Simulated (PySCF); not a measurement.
C2H4ClFSi2, SMILES F[Si@@H](Cl)C#C[SiH3].

Geometry optimised at PBE-D3(BJ)/def2-SVP. The structure was generated by enumeration; whether it is a known compound was not checked.

The numbers are results of TDDFT-M06-2X/def2-SVPD (PySCF), not measurements.

Vertical excitations. Gas-phase values at a fixed geometry.

Question: Estimate the UV-visible absorptions. (An estimate is asked for; the answer gives what the named calculation found.)

Answer: 
```
state  energy (eV)  λ (nm)      f                                                            main pairs
-----  -----------  ------  -----  --------------------------------------------------------------------
S1            4.82     257  0.000  HOMO→LUMO 41 %, HOMO−1→LUMO+1 31 %, HOMO−1→LUMO 8 %, HOMO→LUMO+1 7 %
S2            5.79     214  0.002                                    HOMO−1→LUMO 48 %, HOMO→LUMO+1 46 %
S3            5.80     214  0.002                                    HOMO−1→LUMO+1 51 %, HOMO→LUMO 43 %
S4            7.44     167  0.139                                  HOMO−2→LUMO 62 %, HOMO−2→LUMO+1 14 %
S5            7.57     164  0.078                                                    HOMO−2→LUMO+1 68 %
S6            7.73     160  1.189   HOMO→LUMO+1 30 %, HOMO−1→LUMO 27 %, HOMO−2→LUMO 14 %, HOMO→LUMO 6 %
S7            7.92     157  0.034                                                      HOMO→LUMO+2 81 %
S8            7.97     155  0.010                                                    HOMO−1→LUMO+2 81 %
S9            8.03     154  0.144                                  HOMO−3→LUMO+1 46 %, HOMO−3→LUMO 26 %
S10           8.20     151  0.015                                  HOMO−3→LUMO 55 %, HOMO−3→LUMO+1 28 %
T1            4.50     275      0  HOMO−1→LUMO 36 %, HOMO→LUMO+1 33 %, HOMO→LUMO 8 %, HOMO−1→LUMO+1 7 %
T2            4.94     251      0                   HOMO→LUMO 48 %, HOMO−1→LUMO+1 24 %, HOMO−1→LUMO 9 %
T3            5.31     233      0                                    HOMO→LUMO+1 47 %, HOMO−1→LUMO 43 %
T4            5.32     233      0                                    HOMO−1→LUMO+1 57 %, HOMO→LUMO 32 %
```
Triplets are in the Tamm–Dancoff approximation, which puts them higher than full response would, so one can lie above its singlet here.
